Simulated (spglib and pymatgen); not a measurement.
TbAgAs2: orthorhombic, a = 21.0182 Å, b = 3.9783 Å, c = 4.0129 Å, α = 90.00°, β = 90.00°, γ = 90.00°.

Problem. Compute d for (312) and (3 -1 -1) and their interplanar angle.

Solution. d(312) = 1.736 Å, d(3 -1 -1) = 2.620 Å, angle between normals 139.4°; both lie in the zone [1 9 -6].

Problem. Compute d for (3 -1 1) and (321) and their interplanar angle.

Solution. d(3 -1 1) = 2.620 Å, d(321) = 1.727 Å, angle between normals 101.5°; both lie in the zone [-1 0 3].

Problem. Compute d for (2 -1 3) and (3 3 -2) and their interplanar angle.

Solution. d(2 -1 3) = 1.259 Å, d(3 3 -2) = 1.093 Å, angle between normals 139.0°; both lie in the zone [-7 13 9].

Structure: Materials Project mp-1186868, relaxed with DFT. Analysis: spglib and pymatgen, 0.01 Å.
